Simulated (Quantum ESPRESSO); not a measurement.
Field gradients of Rb2LiGaF6 from PBE PAW (JTH datasets; density from pw.x of a modified build of Quantum ESPRESSO, gradients reconstructed from it by a script), 22.5 Ha, k-mesh 5×5×5 through Γ:

```yaml
crystal:
  lattice:
    - [0.00000, 4.16502, 4.16502]
    - [4.16502, 0.00000, 4.16502]
    - [4.16502, 4.16502, 0.00000]
  atoms:
    - { symbol: Rb, position: [0.25000, 0.25000, 0.25000] }
    - { symbol: Rb, position: [0.75000, 0.75000, 0.75000] }
    - { symbol: Li, position: [0.50000, 0.50000, 0.50000] }
    - { symbol: Ga, position: [0.00000, 0.00000, 0.00000] }
    - { symbol: F, position: [0.23380, 0.23380, 0.76620] }
    - { symbol: F, position: [0.76620, 0.76620, 0.23380] }
    - { symbol: F, position: [0.76620, 0.23380, 0.23380] }
    - { symbol: F, position: [0.23380, 0.76620, 0.76620] }
    - { symbol: F, position: [0.23380, 0.76620, 0.23380] }
    - { symbol: F, position: [0.76620, 0.23380, 0.76620] }
```
The geometry is a computed Materials Project entry, not a measured one. It is Rb2LiGaF6 in Fm-3m; whether this form has been observed was not checked. Stability against distortions was not tested.

Vzz is the sum of three terms, each taken along its main axis: the smooth valence density, the ions (nucleus and frozen core) with the augmentation charges of all other spheres, and the all-electron minus smooth density in the atom's own sphere. The split hangs on the datasets.  Cores are frozen. Against all-electron runs on small test molecules, this scheme's |Vzz| missed by −6 to +4 % (−29 % in KF) on F.

```tsv
site	smooth valence density	ions and other spheres	own sphere	Vzz (a.u.)
F (atoms 5, 6, 7, 8, 9, 10)	0.035	0.150	[?]	[?]
```

Task: Complete the blanks.

Result: 
- F (atoms 5, 6, 7, 8, 9, 10), own sphere: 0.901
- F (atoms 5, 6, 7, 8, 9, 10), Vzz (a.u.): 1.087
